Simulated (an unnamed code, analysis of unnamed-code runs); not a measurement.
# Monovacancy in Pb: vacancy formation, PBE

Aim: the vacancy formation of the monovacancy in Pb, to be set beside the measurement. Set-up: PBE, 64-site cell, measured lattice, 420 eV, k: 3x3x3 Gamma-centred. The model is a cell of 64 host atoms with 1 Pb taken out. The formation energy is the energy of the cell with the vacancy less that of the same number of atoms in the perfect cell.

What was measured. Vacancy formation energy: 0.58 eV (quoted in “Nonuniversal structure of point defects in face-centered cubic metals”, 2021, Pui-Wai Ma and S. L. Dudarev, quoting earlier work (1991)). The runs below try to reproduce this.

Method: plane-wave PAW DFT, PBE; relaxation of all atoms of a defect supercell, in the unnamed code.

## 1. Set-up

The cell holds 63 atoms: 63 Pb. Its edges and angles: a = 14.001 Å, b = 14.001 Å, c = 14.001 Å, α = 60.0°, β = 60.0°, γ = 60.0°. It derives from Pb (space group Fm-3m). Nearest the centre at fractional (0.500, 0.500, 0.500): Pb58 at 3.50 Å, Pb31 at 3.50 Å, Pb46 at 3.50 Å, Pb54 at 3.50 Å, Pb57 at 3.50 Å, Pb28 at 3.50 Å, Pb27 at 3.50 Å, Pb43 at 3.50 Å.

The host's primitive cell comes from a first run (plane-wave PAW DFT, PBE; relaxation of the host's atoms at the measured cell): vectors of 3.500, 3.500 and 3.500 Å. That is 30.32 Å³ an atom. The supercell is built on it.

## 2. Relaxation, charge 0

Every later number rests on the structure around the defect, so the atoms are relaxed at the host's lattice first.

Input file relax/input.yaml:

```yaml
relax:
  f_tol: 0.02
  max_steps: 80
  escape_saddle: false
crystal:
  lattice:
    - [0.0, 9.90008, 9.90008]
    - [9.90008, 0.0, 9.90008]
    - [9.90008, 9.90008, 0.0]
  atoms:
    - { symbol: Pb, position: [0.0, 0.0, 0.0] }
    - { symbol: Pb, position: [0.0, 0.0, 0.25] }
    - { symbol: Pb, position: [0.0, 0.0, 0.5] }
    - { symbol: Pb, position: [0.0, 0.0, 0.75] }
    - { symbol: Pb, position: [0.0, 0.25, 0.0] }
    - { symbol: Pb, position: [0.0, 0.25, 0.25] }
    - { symbol: Pb, position: [0.0, 0.25, 0.5] }
    - { symbol: Pb, position: [0.0, 0.25, 0.75] }
    - { symbol: Pb, position: [0.0, 0.5, 0.0] }
    - { symbol: Pb, position: [0.0, 0.5, 0.25] }
    - { symbol: Pb, position: [0.0, 0.5, 0.5] }
    - { symbol: Pb, position: [0.0, 0.5, 0.75] }
    - { symbol: Pb, position: [0.0, 0.75, 0.0] }
    - { symbol: Pb, position: [0.0, 0.75, 0.25] }
    - { symbol: Pb, position: [0.0, 0.75, 0.5] }
    - { symbol: Pb, position: [0.0, 0.75, 0.75] }
    - { symbol: Pb, position: [0.25, 0.0, 0.0] }
    - { symbol: Pb, position: [0.25, 0.0, 0.25] }
    - { symbol: Pb, position: [0.25, 0.0, 0.5] }
    - { symbol: Pb, position: [0.25, 0.0, 0.75] }
    - { symbol: Pb, position: [0.25, 0.25, 0.0] }
    - { symbol: Pb, position: [0.25, 0.25, 0.25] }
    - { symbol: Pb, position: [0.25, 0.25, 0.5] }
    - { symbol: Pb, position: [0.25, 0.25, 0.75] }
    - { symbol: Pb, position: [0.25, 0.5, 0.0] }
    - { symbol: Pb, position: [0.25, 0.5, 0.25] }
    - { symbol: Pb, position: [0.25, 0.5, 0.5] }
    - { symbol: Pb, position: [0.25, 0.5, 0.75] }
    - { symbol: Pb, position: [0.25, 0.75, 0.0] }
    - { symbol: Pb, position: [0.25, 0.75, 0.25] }
    - { symbol: Pb, position: [0.25, 0.75, 0.5] }
    - { symbol: Pb, position: [0.25, 0.75, 0.75] }
    - { symbol: Pb, position: [0.5, 0.0, 0.0] }
    - { symbol: Pb, position: [0.5, 0.0, 0.25] }
    - { symbol: Pb, position: [0.5, 0.0, 0.5] }
    - { symbol: Pb, position: [0.5, 0.0, 0.75] }
    - { symbol: Pb, position: [0.5, 0.25, 0.0] }
    - { symbol: Pb, position: [0.5, 0.25, 0.25] }
    - { symbol: Pb, position: [0.5, 0.25, 0.5] }
    - { symbol: Pb, position: [0.5, 0.25, 0.75] }
    - { symbol: Pb, position: [0.5, 0.5, 0.0] }
    - { symbol: Pb, position: [0.5, 0.5, 0.25] }
    - { symbol: Pb, position: [0.5, 0.5, 0.75] }
    - { symbol: Pb, position: [0.5, 0.75, 0.0] }
    - { symbol: Pb, position: [0.5, 0.75, 0.25] }
    - { symbol: Pb, position: [0.5, 0.75, 0.5] }
    - { symbol: Pb, position: [0.5, 0.75, 0.75] }
    - { symbol: Pb, position: [0.75, 0.0, 0.0] }
    - { symbol: Pb, position: [0.75, 0.0, 0.25] }
    - { symbol: Pb, position: [0.75, 0.0, 0.5] }
    - { symbol: Pb, position: [0.75, 0.0, 0.75] }
    - { symbol: Pb, position: [0.75, 0.25, 0.0] }
    - { symbol: Pb, position: [0.75, 0.25, 0.25] }
    - { symbol: Pb, position: [0.75, 0.25, 0.5] }
    - { symbol: Pb, position: [0.75, 0.25, 0.75] }
    - { symbol: Pb, position: [0.75, 0.5, 0.0] }
    - { symbol: Pb, position: [0.75, 0.5, 0.25] }
    - { symbol: Pb, position: [0.75, 0.5, 0.5] }
    - { symbol: Pb, position: [0.75, 0.5, 0.75] }
    - { symbol: Pb, position: [0.75, 0.75, 0.0] }
    - { symbol: Pb, position: [0.75, 0.75, 0.25] }
    - { symbol: Pb, position: [0.75, 0.75, 0.5] }
    - { symbol: Pb, position: [0.75, 0.75, 0.75] }
basis:
  ecutwfc: 420
  xc_grid: 2
hamiltonian:
  xc: pbe
kpoints:
  mp_grid: { grid: [3, 3, 3] }
scf:
  occupations: { method: methfessel_paxton, width: 0.1 }
  max_iter: 120
output:
  forces: true
checkpoint:
  write: "../relax.run"
  compress: false
  write_wavefunctions: true
  write_every: 100000
```

Launch:

```
> dft run input.yaml --threads 4 --pin off --max-ram 7536MiB --backend cpu --events-out ev --progress --plain --runs-dir out
```

Numbers of over 12 decimals in the logs are rounded to 6 here.

Log:

```text
[... repeated set-up lines and file paths are left out, and long positions are rounded to six places ...]
Engine: dft, aarch64-unknown-linux-gnu
Pseudopotentials: kind: paw
Pseudopotential: Pb, paw, valence charge 14, recommended cutoff 420 eV (normal), Pb.paw
Functional definition: PBE
  parameter kappa = 0.804
  parameter beta = 0.066725
  exchange = pbe_x(kappa = kappa, mu = beta*pi^2/3)
  correlation = pbe_c(beta = beta)
Crystal: 63 atoms, lattice volume = 1940.645 Å³
Basis set: ecut = 420 eV, 38013 PW (Γ), exchange–correlation on 192×192×192 points (8 copies of the dense FFT grid, shifted against one another)
Bands: 530, of which v1, the nominal top of the filled ones, is band 441 counted from 1 (440 counted from 0)
Symmetry: 48 space group operations
Space group: Fm-3m (ITA 225), of the structure as read, at distance tolerance 1.2e-4 Å
k-points: 4 of 27
Non-local potential: Pb, projectors of the file, l = 0: 2, l = 1: 2, l = 2: 2, l = 3: 2
PAW form: soft (Blöchl's): semilocal exchange-correlation on the pseudo side does not see the compensation charge
PAW one-centre angular grid: Pb, 590 points (default); XC on 64 Gauss nodes
Initial density: superposition of atomic densities (neutral atoms: chi_scale 0, normalization atom), corrected by the library's trained network
Initial wavefunctions: pseudopotential atomic-orbital guess
Functional: x = pbe(κ = 0.804, μ = 0.219515), c = pbe(β = 0.066725)
SCF iter   1: F=—  HF=-750102.301900 eV  |F-HF|=—  |Δ(HF+E_count)|=         —  Δρ=7.91e-4  dr2=3.24e-2  ethr=1.77e-3  ⟨swp⟩=7.2  Hψ=8712  notcnv=0  defer=18
preconditioner: auto → Kerker (q_TF=auto, 2.392 Å⁻¹)  [metal: Δε(μ)=0.060 eV  Ē_g=15.836 eV  σ=0.100 eV  W_gap=0.49  n_scr=458 (ndim 8)  ℏωp=25.0 eV  f_vac=0.007  D(μ)=72.13/eV (n_scr^D=536)]
SCF iter   2: F=—  HF=-750102.330688 eV  |F-HF|=—  |Δ(HF+E_count)|=   2.88e-2  S|Δr|=    0.00e0  Δρ=5.59e-4  dr2=1.45e-2  ethr=3.67e-6  ⟨swp⟩=2.2  Hψ=3978  notcnv=0  defer=22
SCF iter   3: F=—  HF=-750102.330271 eV  |F-HF|=—  |Δ(HF+E_count)|=   4.17e-4  S|Δr|=    0.00e0  Δρ=1.52e-4  dr2=7.59e-4  ethr=1.65e-6  ⟨swp⟩=2.0  Hψ=2164  notcnv=0  defer=22
SCF iter   4: F=—  HF=-750102.329977 eV  |F-HF|=—  |Δ(HF+E_count)|=   2.94e-4  S|Δr|=    0.00e0  Δρ=8.26e-5  dr2=2.54e-4  ethr=8.61e-8  ⟨swp⟩=2.0  Hψ=2357  notcnv=0  defer=22
SCF iter   5: F=—  HF=-750102.330044 eV  |F-HF|=—  |Δ(HF+E_count)|=   6.75e-5  S|Δr|=    0.00e0  Δρ=4.21e-5  dr2=6.56e-4  ethr=2.88e-8  ⟨swp⟩=3.0  Hψ=3963  notcnv=0  defer=22
SCF iter   6: F=—  HF=-750102.330001 eV  |F-HF|=—  |Δ(HF+E_count)|=   4.32e-5  S|Δr|=    0.00e0  Δρ=1.66e-5  dr2=4.91e-5  ethr=2.88e-8  ⟨swp⟩=2.0  Hψ=2170  notcnv=0  defer=22
SCF iter   7: F=-750102.330002 eV  HF=-750102.330002 eV  |F-HF|=2.34e-7  |Δ(HF+E_count)|=   9.85e-7  S|Δr|=    0.00e0  Δρ=8.28e-6  dr2=5.63e-6  ethr=1.13e-9  ⟨swp⟩=3.0  Hψ=6321  notcnv=0
SCF 1 converged in 7 iterations: F = -750102.330002 eV  dr2 = 5.63e-6
  greatest PAW one-centre occupation: 0.978 electrons in one spin orbital (limit 2), on the Pb atom at site 32 (counted from 0), in its partial waves of l = 2
relax step   1: F+E_penalty+E_count = -750102.33000215 eV  Δ(F+E_penalty+E_count) = +0.000e0 eV  max|allowed force component| = 7.749e-2 eV/Å  Δτ_max = 0.0000 Å  (7 SCF iters, dr2 threshold 1.00e-5 eV, accepted)
[... the SCF cycles and remarks between the steps are left out from here to the last step ...]
relax step   2: F+E_penalty+E_count = -750102.36926850 eV  Δ(F+E_penalty+E_count) = -3.927e-2 eV  max|allowed force component| = 3.919e-2 eV/Å  Δτ_max = 0.0384 Å  (8 SCF iters, accepted)
SCF iter   1: F=—  HF=-750102.383669 eV  |F-HF|=—  |Δ(HF+E_count)|=         —  Δρ=4.58e-4  dr2=2.06e-2  ethr=3.39e-5  ⟨swp⟩=5.8  Hψ=4740  notcnv=0  defer=198
SCF iter   2: F=—  HF=-750102.382831 eV  |F-HF|=—  |Δ(HF+E_count)|=   8.37e-4  S|Δr|=    0.00e0  Δρ=3.08e-4  dr2=1.05e-2  ethr=2.33e-6  ⟨swp⟩=2.0  Hψ=2513  notcnv=0  defer=196
SCF iter   3: F=—  HF=-750102.381599 eV  |F-HF|=—  |Δ(HF+E_count)|=   1.23e-3  S|Δr|=    0.00e0  Δρ=5.29e-5  dr2=3.54e-4  ethr=1.20e-6  ⟨swp⟩=2.0  Hψ=2116  notcnv=0  defer=196
SCF iter   4: F=—  HF=-750102.381599 eV  |F-HF|=—  |Δ(HF+E_count)|=   7.68e-7  S|Δr|=    0.00e0  Δρ=2.60e-5  dr2=4.66e-5  ethr=4.02e-8  ⟨swp⟩=2.8  Hψ=2300  notcnv=0  defer=196
SCF iter   5: F=—  HF=-750102.381275 eV  |F-HF|=—  |Δ(HF+E_count)|=   3.24e-4  S|Δr|=    0.00e0  Δρ=1.09e-5  dr2=1.43e-5  ethr=5.29e-9  ⟨swp⟩=2.0  Hψ=2321  notcnv=0  defer=196
SCF iter   6: F=—  HF=-750102.381274 eV  |F-HF|=—  |Δ(HF+E_count)|=   4.63e-7  S|Δr|=    0.00e0  Δρ=5.43e-6  dr2=2.49e-6  ethr=1.63e-9  ⟨swp⟩=2.0  Hψ=2268  notcnv=0  defer=196
SCF iter   7: F=—  HF=-750102.381275 eV  |F-HF|=—  |Δ(HF+E_count)|=   1.25e-6  S|Δr|=    0.00e0  Δρ=2.55e-6  dr2=5.24e-7  ethr=2.82e-10  ⟨swp⟩=2.0  Hψ=2339  notcnv=0  defer=196
SCF iter   8: F=-750102.381276 eV  HF=-750102.381276 eV  |F-HF|=4.07e-8  |Δ(HF+E_count)|=   5.28e-7  S|Δr|=    0.00e0  Δρ=9.36e-7  dr2=3.01e-8  ethr=1.13e-11  ⟨swp⟩=3.2  Hψ=6875  notcnv=0
SCF 3 converged in 8 iterations: F = -750102.381276 eV  dr2 = 3.01e-8
relax step   3: F+E_penalty+E_count = -750102.38127594 eV  Δ(F+E_penalty+E_count) = -1.201e-2 eV  max|allowed force component| = 8.009e-3 eV/Å  Δτ_max = 0.0388 Å  (8 SCF iters, accepted)
NSCF: frozen V_eff on 4 k-points
the band table was solved once a step of the walk had ended and its energy, with any forces and stress, was formed, with the checks that follow a solve (7581 applications of the Hamiltonian). They found nothing against the state; [...]
SCF converged after 8 iterations
Stability not checked: this state was not tested for a lower state beside it, because cold or Methfessel-Paxton smearing, or corrected tetrahedra, fill the levels in a way that the test cannot read (fill_not_monotonic; see scf.lower_state_search)
Free energy (F): -750102.381276 eV
Harris-Foulkes:  -750102.381276 eV  (|F-HF|=4.07e-8)
Internal energy: -750102.367756 eV  (E = F + TS)
E sigma→0 (E₀):  -750102.377896 eV
Entropy (-TS):   -0.013520 eV (-0.215 meV/atom)
Fermi energy:    10.799595 eV
Step filling:    the computed levels leave a gap of 0.0000 eV = 0.0 smearing widths at the electron count; against every level under it full and every level over it empty, smearing changes F+E_penalty+E_count by +5.182 meV and its σ→0 estimate by +8.562 meV
--- Per-component energies (eV) ---
  E_band       = -2510.622549
  E_kinetic    = 18209.774878
  E_local      = -65370.226935  (includes V_loc(G=0)·N_el)
  E_nonlocal   = 22020.457320
  E_hartree    = 26032.270275
  E_xc         = -13915.341162
  E_vxc        = -8355.179093  (∫ρ·V_xc dr)
  E_paw        = -655544.874524  (= ΣΔE_a)
  E_vpaw       = -21079.996914  (= ΣTr[D̂ρ^β])
  E_aug_tail   = 0.003200  (compensation charges beyond the density's cutoff)
  E_ewald      = -81534.430808
  E_smearing   = -0.013520  (= −TS)
  E_closure    = 0.000000  (closes the sum)
  Σ components = -750102.381276   (vs F -750102.381276, Δ=0.00e0)
--- Forces (eV/Å), atoms counted from 1 ---
  atom   1  Pb     0.00000000     0.00000000    -0.00000000
  atom   2  Pb     0.00142447     0.00142447     0.00000000
  [... 28 atoms left out ...]
  atom  31  Pb     0.00800863    -0.00800863     0.00000000
  [... 7 atoms left out ...]
  atom  39  Pb    -0.00800863    -0.00000000    -0.00800863
  atom  40  Pb     0.00000000     0.00800863    -0.00800863
  [... 1 atom left out ...]
  atom  42  Pb    -0.00800863    -0.00800863    -0.00000000
  atom  43  Pb     0.00800863     0.00800863     0.00000000
  [... 1 atom left out ...]
  atom  45  Pb    -0.00000000    -0.00800863     0.00800863
  atom  46  Pb     0.00800863    -0.00000000     0.00800863
  [... 7 atoms left out ...]
  atom  54  Pb    -0.00800863     0.00800863     0.00000000
  [... 2 atoms left out ...]
  atom  57  Pb    -0.00800863     0.00000000     0.00800863
  atom  58  Pb     0.00000000     0.00800863     0.00800863
  [... 5 atoms left out ...]
  max |Σ_I F_I| component: 2.21e-17 eV/Å
--- Band table (eV) ---
  k-point 0: bands = ["-6.5021", "-6.5021", "-6.5021", "-6.4276", [... 522 left out ...] "14.7519", "14.7519", "15.2567", "15.2567"]
  k-point 1: bands = ["-6.4865", "-6.4865", "-6.4864", "-6.4494", [... 522 left out ...] "15.2178", "15.2178", "15.2279", "15.2330"]
  [... further k-points left out ...]
--- Relaxed structure (3 steps of the walk, 3 accepted, 0 SCFs on fresh bases) ---
  F+E_penalty+E_count = -750102.38127594 eV   max|allowed force component| = 8.009e-3 eV/Å
  atoms:
    - { symbol: Pb, position: [0, 0, 0] }
    - { symbol: Pb, position: [0, 0, 0.249046] }
    [... 28 atoms left out ...]
    - { symbol: Pb, position: [0.255513, 0.744487, 0.500000] }
    [... 7 atoms left out ...]
    - { symbol: Pb, position: [0.500000, 0.255513, 0.500000] }
    - { symbol: Pb, position: [0.500000, 0.255513, 0.744487] }
    [... 1 atom left out ...]
    - { symbol: Pb, position: [0.500000, 0.500000, 0.255513] }
    - { symbol: Pb, position: [0.500000, 0.500000, 0.744487] }
    [... 1 atom left out ...]
    - { symbol: Pb, position: [0.500000, 0.744487, 0.255513] }
    - { symbol: Pb, position: [0.500000, 0.744487, 0.500000] }
    [... 7 atoms left out ...]
    - { symbol: Pb, position: [0.744487, 0.255513, 0.500000] }
    [... 2 atoms left out ...]
    - { symbol: Pb, position: [0.744487, 0.500000, 0.255513] }
    - { symbol: Pb, position: [0.744487, 0.500000, 0.500000] }
    [... 5 atoms left out ...]
```

Elapsed: 7.1 min, on 4 threads of Arm Neoverse V2, shared host; peak memory 6.9 GiB; 27 min of CPU time.

Relaxation path:

```csv
step,energy less that of the first step (eV),largest force component (eV/Å)
1,0.0000,0.0775
2,-0.0393,0.0392
3,-0.0513,0.0080
```

Forces are held to the 48 operations that the run works with; a distortion that breaks them can't arise in this run.

The atoms that moved most (Å):

```csv
atom,dx,dy,dz,length
Pb58,0.000,-0.055,-0.055,0.077
Pb46,-0.055,0.000,-0.055,0.077
Pb43,-0.055,-0.055,0.000,0.077
Pb28,-0.055,0.000,0.055,0.077
Pb40,0.000,-0.055,0.055,0.077
Pb31,-0.055,0.055,0.000,0.077
Pb54,0.055,-0.055,0.000,0.077
Pb57,0.055,0.000,-0.055,0.077
```

Neighbours of the ideal centre at the end:

```
atom  distance (Å)
Pb43         3.423
Pb58         3.423
Pb46         3.423
Pb40         3.423
Pb28         3.423
Pb31         3.423
Pb57         3.423
Pb54         3.423
Pb45         3.423
Pb42         3.423
Pb27         3.423
Pb39         3.423
```

This step gave:

- free energy: -750102.3813 eV
- smearing term TS: 0.01352 eV

## 3. Defect-free supercell

The perfect cell is run with the same cutoff and k-points as the defect cell, so that sampling errors largely cancel in the difference.

This step: plane-wave PAW DFT, PBE; single point of the defect-free supercell.

System of this step: The cell holds 64 atoms: 64 Pb. Its edges and angles: a = 14.001 Å, b = 14.001 Å, c = 14.001 Å, α = 60.0°, β = 60.0°, γ = 60.0°.

Input file host/input.yaml:

```yaml
crystal:
  lattice:
    - [0.0, 9.90008, 9.90008]
    - [9.90008, 0.0, 9.90008]
    - [9.90008, 9.90008, 0.0]
  atoms:
    - { symbol: Pb, position: [0.0, 0.0, 0.0] }
    - { symbol: Pb, position: [0.0, 0.0, 0.25] }
    - { symbol: Pb, position: [0.0, 0.0, 0.5] }
    - { symbol: Pb, position: [0.0, 0.0, 0.75] }
    - { symbol: Pb, position: [0.0, 0.25, 0.0] }
    - { symbol: Pb, position: [0.0, 0.25, 0.25] }
    - { symbol: Pb, position: [0.0, 0.25, 0.5] }
    - { symbol: Pb, position: [0.0, 0.25, 0.75] }
[... 50 atom lines left out ...]
    - { symbol: Pb, position: [0.75, 0.5, 0.5] }
    - { symbol: Pb, position: [0.75, 0.5, 0.75] }
    - { symbol: Pb, position: [0.75, 0.75, 0.0] }
    - { symbol: Pb, position: [0.75, 0.75, 0.25] }
    - { symbol: Pb, position: [0.75, 0.75, 0.5] }
    - { symbol: Pb, position: [0.75, 0.75, 0.75] }
basis:
  ecutwfc: 420
  xc_grid: 2
hamiltonian:
  xc: pbe
kpoints:
  mp_grid: { grid: [3, 3, 3] }
scf:
  occupations: { method: methfessel_paxton, width: 0.1 }
  max_iter: 120
output:
  forces: true
```

Log:

```text
[...]
Crystal: 64 atoms, lattice volume = 1940.645 Å³
Basis set: ecut = 420 eV, 38013 PW (Γ), exchange–correlation on 192×192×192 points (8 copies of the dense FFT grid, shifted against one another)
Bands: 512, of which v1, the nominal top of the filled ones, is band 448 counted from 1 (447 counted from 0)
Symmetry: 3072 space group operations
[...]
k-points: 4 of 27
[...]
SCF iter   1: F=—  HF=-762008.743701 eV  |F-HF|=—  |Δ(HF+E_count)|=         —  Δρ=7.79e-4  dr2=7.13e-3  ethr=1.77e-3  ⟨swp⟩=6.8  Hψ=8122  notcnv=0
[...]
SCF iter   6: F=-762008.774366 eV  HF=-762008.774366 eV  |F-HF|=1.95e-7  |Δ(HF+E_count)|=   1.25e-6  S|Δr|=    0.00e0  Δρ=3.90e-6  dr2=3.76e-7  ethr=1.12e-10  ⟨swp⟩=4.0  Hψ=5818  notcnv=0
SCF 1 converged in 6 iterations: F = -762008.774366 eV  dr2 = 3.76e-7
[...]
SCF converged after 6 iterations
[...]
Free energy (F): -762008.774366 eV
[...]
Internal energy: -762008.722123 eV  (E = F + TS)
E sigma→0 (E₀):  -762008.761306 eV
Entropy (-TS):   -0.052243 eV (-0.816 meV/atom)
Fermi energy:    11.008998 eV
[...]
```

The job ended after 75 s (4 threads; peak memory 5.9 GiB).

Read from the output:

```yaml
free_energy: -762008.7744 eV
smearing_term_ts: 0.05224 eV
```

## 4. Outcome

This set-up is not sound: off the functional's own lattice the cell is under pressure, and the pressure times the atomic volume enters this difference of energies. For the record: Vacancy formation energy: computed 0.00 eV, measured 0.58 eV; 0.58 eV below the measurement.

[Logs are printed without paths, hosts, clocks, repeated set-up lines and the standing remarks that a program may print on its own settings, such as how far it seeks lower states.]

[Hosts, paths, dates, database ids (printed as entryN), source tags and the programs' standing remarks are cut or masked in the printed files.]

[For some hosts the program warned that the k-mesh of the response run may be too coarse for force constants and the static dielectric constant; such warnings are not shown here.]
